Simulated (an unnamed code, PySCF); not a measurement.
C₃H₃BO₃, SMILES C=C1C(=O)B(O)O1. Atoms are numbered in the order given.

```xyz
10

C     -0.7136    -2.2360    -0.0001
C     -0.3858    -0.9488    -0.0001
O     -1.2385     0.1597     0.0001
B     -0.2110     1.0936     0.0000
O     -0.3643     2.4169     0.0000
C      0.8783    -0.1254     0.0001
O      2.0441    -0.4019     0.0001
H      0.0905    -2.9734     0.0000
H     -1.7531    -2.5689     0.0001
H      0.4678     2.9007    -0.0001
```
Charge 0, spin multiplicity 1.

Geometry optimised at PBE0-D3(BJ)/def2-SVP. The structure was generated by enumeration, and PubChem lists no compound with its InChIKey, so it may never have been made. Other conformers were not sampled.

Two levels are set side by side: PBE-D3(BJ)/def2-SVP (unnamed code) and PBE0-D3(BJ)/def2-SVP (unnamed code). Each level has its own optimised geometry; the coordinates shown are those of the second. Frequencies come from the Hessian of PySCF at each geometry. Differences are taken from unrounded values.

| quantity | PBE0-D3(BJ) |
|---|---|
| mean bond length (Å) | 1.293 |
| bond C1–C2 (Å) | 1.328 |
| bond C2–O3 (Å) | 1.399 |
| bond C2–C6 (Å) | 1.509 |
| bond O3–B4 (Å) | 1.388 |
| bond B4–O5 (Å) | 1.332 |
| bond B4–C6 (Å) | 1.635 |
| bond C6–O7 (Å) | 1.198 |
| bond C1–H8 (Å) | 1.091 |
| bond C1–H9 (Å) | 1.091 |
| bond O5–H10 (Å) | 0.963 |
| highest harmonic wavenumber (cm⁻¹) | 3926 |
| mean harmonic wavenumber (cm⁻¹) | 1187 |
| zero-point energy (kcal/mol) | 40.74 |

Task: What does PBE-D3(BJ) give, and how far is it from PBE0-D3(BJ)? (The exact figures need the calculation; the answer reports its results.)

Result: 
```tsv
quantity	PBE-D3(BJ)	PBE-D3(BJ) minus PBE0-D3(BJ)
mean bond length (Å)	1.305	0.012
bond C1–C2 (Å)	1.340	0.012
bond C2–O3 (Å)	1.417	0.018
bond C2–C6 (Å)	1.516	0.007
bond O3–B4 (Å)	1.404	0.016
bond B4–O5 (Å)	1.344	0.012
bond B4–C6 (Å)	1.643	0.008
bond C6–O7 (Å)	1.212	0.014
bond C1–H8 (Å)	1.099	0.008
bond C1–H9 (Å)	1.099	0.008
bond O5–H10 (Å)	0.974	0.011
highest harmonic wavenumber (cm⁻¹)	3763	-163
mean harmonic wavenumber (cm⁻¹)	1139	-49
zero-point energy (kcal/mol)	39.07	-1.66
```

GGA bonds tend to be longer and softer than those of functionals with exact exchange. Differences between two approximate levels are no errors against the true value.
